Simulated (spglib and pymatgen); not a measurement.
Space group P-62m (No. 189); a = 7.2167 Å, b = 7.2167 Å, c = 3.8912 Å, α = 90.00°, β = 90.00°, γ = 120.00°

| atom | site | symmetry | x | y | z |
|---|---|---|---|---|---|
| Ho | 3g | m2m | 0.4074 | 0.4074 | 0.5000 |
| Ni | 1b | -62m | 0.0000 | 0.0000 | 0.5000 |
| Ni | 2c | -6.. | 0.3333 | 0.6667 | 0.0000 |
| Sn | 3f | m2m | 0.0000 | 0.2570 | 0.0000 |

Task: Do the factor-group analysis of the Γ-point phonons.

Result: Point group -6m2, 9 atoms in the primitive cell, 27 modes. Γ = 2A1' + 2A2' + 7E' + A1'' + 4A2'' + 2E''. Acoustic: E' + A2''. IR active: 6E' + 3A2''. Raman active: 2A1' + 6E' + 2E''. Silent: 2A2' + A1''. (Labels as in phonopy's character tables, standard setting.)

Coordinates from mp-1079003 of the Materials Project (computed, not measured). By spglib and pymatgen, symprec 0.01 Å.
